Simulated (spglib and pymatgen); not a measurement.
# DyNiB4 in I4/mmm

```cif
data_B32Dy8Ni8
_chemical_formula_sum 'Dy8 Ni8 B32'
_space_group_name_H-M_alt 'I4/mmm'
_space_group_IT_number 139
_space_group_name_Hall '-I 4 2'
_cell_length_a 7.53703
_cell_length_b 7.53703
_cell_length_c 8.52249
_cell_angle_alpha 90.000
_cell_angle_beta 90.000
_cell_angle_gamma 90.000
loop_
_atom_site_label
_atom_site_type_symbol
_atom_site_symmetry_multiplicity
_atom_site_Wyckoff_symbol
_atom_site_fract_x
_atom_site_fract_y
_atom_site_fract_z
_atom_site_occupancy
Dy1 Dy 4 e 0.00000 0.00000 0.20254 1
Dy2 Dy 4 d 0.00000 0.50000 0.25000 1
Ni1 Ni 8 j 0.00000 0.22848 0.50000 1
B1 B 16 l 0.11141 0.27515 0.00000 1
B2 B 16 m 0.26701 0.26701 0.15276 1
```

Task: What layers does a cut along (001) meet, and what is the surface unit cell?

Result: Surface mesh 7.537 Å × 7.537 Å, angle 90.0°, area 56.81 Å². The stacking repeats (up to a lateral shift) every 4.261 Å. Layers (atoms within 0.1 Å grouped), per mesh:

| layer | height (Å) | atoms | gap to next (Å) |
|---|---|---|---|
| 1 | 0.00 | B4 | 0.42 |
| 2 | 0.42 | Dy | 0.40 |
| 3 | 0.83 | Dy2 | 0.40 |
| 4 | 1.23 | Dy | 0.42 |
| 5 | 1.66 | B4 | 1.30 |
| 6 | 2.96 | B8 Ni4 | 1.30 |

The structure is the DFT-relaxed one (GGA, GGA+U or r2SCAN) of Materials Project entry mp-1190599. (spglib and pymatgen; tolerance 0.01 Å.)
